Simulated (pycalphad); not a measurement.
Source of the numbers: pycalphad with the COST 507 light-alloy database (1999); pressure 1 atm. The database dates from 1999; later assessments differ in places, in temperatures and in the compounds included. Kinetics are ignored, which matters at the lower temperatures.

Molar enthalpy of Ta-11.14Ti (at.%) in equilibrium (SER reference):

```tsv
T (K)	H (kJ/mol)	phases
3500	139.88	LIQUID
3350	133.55	LIQUID
3200	127.21	LIQUID
3150	125.09	LIQUID
3050	104.11	LIQUID + BCC_A2
2900	81.75	BCC_A2
2850	79.81	BCC_A2
2750	76.01	BCC_A2
2600	70.52	BCC_A2
2450	65.20	BCC_A2
2300	60.06	BCC_A2
2150	55.07	BCC_A2
2000	50.23	BCC_A2
1850	45.52	BCC_A2
1700	40.92	BCC_A2
1550	36.41	BCC_A2
1400	31.98	BCC_A2
1250	27.62	BCC_A2
1100	23.32	BCC_A2
950	19.10	BCC_A2
800	14.96	BCC_A2
650	10.90	BCC_A2
500	5.98	BCC_A2 + HCP_A3
```

Cooling from 3150 K to 2900 K, across the freezing range, releases 43.3 kJ/mol, or 261 J/g. The slope is 42 J/(mol K) in the liquid and 39 J/(mol K) just below the solidus, where it includes any heat of precipitation. Liquidus 3113 K, solidus 2939 K. Changes were sought between steps of 50 K, so a narrower field can be missed.

BCC_A2 is bcc; HCP_A3 is hcp.
